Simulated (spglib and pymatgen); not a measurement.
This cell was written in a non-standard basis with a shifted origin.

```yaml
crystal:
  lattice:
    - [5.21749, -9.03697, 6.84493]
    - [10.43499, 0.00000, 6.84493]
    - [-10.43499, 0.00000, 0.00000]
  atoms:
    - { symbol: F, position: [0.37692, 0.86581, 0.02571] }
    - { symbol: F, position: [0.71025, 0.03248, 0.85904] }
    - { symbol: Ho, position: [0.58145, 0.11514, 0.07050] }
    - { symbol: Ho, position: [0.50571, 0.69088, 0.10837] }
    - { symbol: Ho, position: [0.50571, 0.69088, 0.72198] }
    - { symbol: Ho, position: [0.96784, 0.72875, 0.68411] }
    - { symbol: Ho, position: [0.58145, 0.11514, 0.68411] }
    - { symbol: Ho, position: [0.11932, 0.07727, 0.10837] }
    - { symbol: O, position: [0.22570, 0.96291, 0.27402] }
    - { symbol: O, position: [0.67934, 0.50927, 0.82038] }
    - { symbol: O, position: [0.86146, 0.82715, 0.95614] }
    - { symbol: O, position: [0.96325, 0.03623, 0.86610] }
    - { symbol: O, position: [0.86146, 0.82715, 0.50250] }
    - { symbol: O, position: [0.46298, 0.41281, 0.48664] }
    - { symbol: O, position: [0.70694, 0.29254, 0.86610] }
    - { symbol: O, position: [0.62418, 0.75161, 0.66424] }
    - { symbol: O, position: [0.20478, 0.67101, 0.74484] }
    - { symbol: O, position: [0.62418, 0.75161, 0.40604] }
    - { symbol: O, position: [0.46298, 0.41281, 0.74484] }
    - { symbol: O, position: [0.96325, 0.03623, 0.11249] }
    - { symbol: O, position: [0.40782, 0.28079, 0.95614] }
    - { symbol: O, position: [0.46055, 0.53893, 0.11249] }
    - { symbol: O, position: [0.88238, 0.49341, 0.40604] }
    - { symbol: O, position: [0.12391, 0.37557, 0.53216] }
    - { symbol: O, position: [0.22570, 0.96291, 0.82038] }
    - { symbol: O, position: [0.70694, 0.29254, 0.36880] }
    - { symbol: O, position: [0.46055, 0.53893, 0.36880] }
    - { symbol: O, position: [0.12391, 0.37557, 0.28577] }
    - { symbol: O, position: [0.38022, 0.11926, 0.53216] }
    - { symbol: O, position: [0.62661, 0.87287, 0.28577] }
    - { symbol: O, position: [0.38022, 0.11926, 0.02946] }
    - { symbol: O, position: [0.62661, 0.87287, 0.02946] }
    - { symbol: Se, position: [0.37692, 0.38526, 0.54516] }
    - { symbol: Se, position: [0.19833, 0.23121, 0.56969] }
    - { symbol: Se, position: [0.88883, 0.04071, 0.22444] }
    - { symbol: Se, position: [0.88883, 0.04071, 0.68869] }
    - { symbol: Se, position: [0.35308, 0.57646, 0.22444] }
    - { symbol: Se, position: [0.71025, 0.55193, 0.37849] }
    - { symbol: Se, position: [0.73408, 0.69546, 0.03394] }
    - { symbol: Se, position: [0.19833, 0.23121, 0.03394] }
```

Q: Reduce this cell to its standard setting and name the space group.

A: Hexagonal, point group 6mm, Pearson symbol hP40; the primitive cell holds 40 atoms. Sites, in one of the equivalent choices of origin:

Space group P6₃mc (No. 186); a = b = 10.435 Å, c = 6.845 Å, α = β = 90.00°, γ = 120.00°

| atom | site | symmetry | x | y | z |
|---|---|---|---|---|---|
| Ho | 6c | .m. | 0.0757 | 0.5379 | 0.2027 |
| Se | 6c | .m. | 0.1548 | 0.3095 | 0.4356 |
| Se | 2b | 3m. | 0.6667 | 0.3333 | 0.2682 |
| O | 12d | 1 | 0.4170 | 0.0803 | 0.0056 |
| O | 6c | .m. | 0.5806 | 0.1612 | 0.3819 |
| O | 6c | .m. | 0.1821 | 0.3642 | 0.1947 |
| F | 2b | 3m. | 0.3333 | 0.6667 | 0.2488 |

Structure: Materials Project mp-561124, relaxed with DFT. (spglib and pymatgen; tolerance 0.01 Å.)
